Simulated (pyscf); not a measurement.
5 gas-phase steps of one pattern: four-centre exchange on the singlet surface, Al–C + Cl–H or C–Ga + Cl–H or C–In + Cl–H or C–In + F–H broken and Al–Cl + C–H or C–H + Cl–Ga or C–H + Cl–In or C–H + F–In formed. PySCF, gas phase, ωB97X-D3(BJ)/def2-SVP geometries. Electronic energies in kcal/mol, between the relaxed ends of the descent from the saddle (adducts or complexes of the species named), with the reactant end as zero; ΔE‡ and ΔE at ωB97X-D3(BJ)/def2-TZVP. Rows were drawn at random from the steps of this pattern with a verified saddle, stable references and a bound adduct at one end at least.

```
row                                                       step     ΔE   ΔE‡
---  ---------------------------------------------------------  -----  ----
1                H₃C–In(CH₃)–CH₃ + HCl -> CH₄ + H₃C–In(CH₃)–Cl  -41.4     ?
2              HCl + H₂C=CH–Al(Cl)–Cl → Cl–Al(Cl)–Cl + H₂C=CH₂  -41.1   6.6
3    H₃C–CH(CH₃)–Al(Cl)–Cl + HCl -> H₃C–CH₂–CH₃ + Cl–Al(Cl)–Cl  -35.2  11.6
4                  H₃C–Ga(CH₃)–Cl + HCl -> CH₄ + H₃C–Ga(Cl)–Cl  -28.8  16.9
5                                H₃C–InH₂ + HF -> CH₄ + F–InH₂  -23.7   9.3
```

Q: Fit ΔE‡ = a + b·ΔE to the other rows and predict row 1.

A: Over the 4 complete rows the means are -32.2 (ΔE) and 11.1 (ΔE‡); least squares gives b = 0.25 and a = 19.1 kcal/mol, with residuals of 3.4 kcal/mol (root mean square; largest 5.0, row 4). For row 1: 19.1 + 0.25 × (-41.4) = 8.8 kcal/mol, an extrapolation. The computed barrier is 7.6 kcal/mol, 1.2 under the line. The scatter is large against the spread of the barriers, so the line says little here. Each barrier is that of the saddle found. Elements up to Kr have no core potential and no relativistic terms here. Elements past Kr carry the def2 core potentials, without spin-orbit coupling.
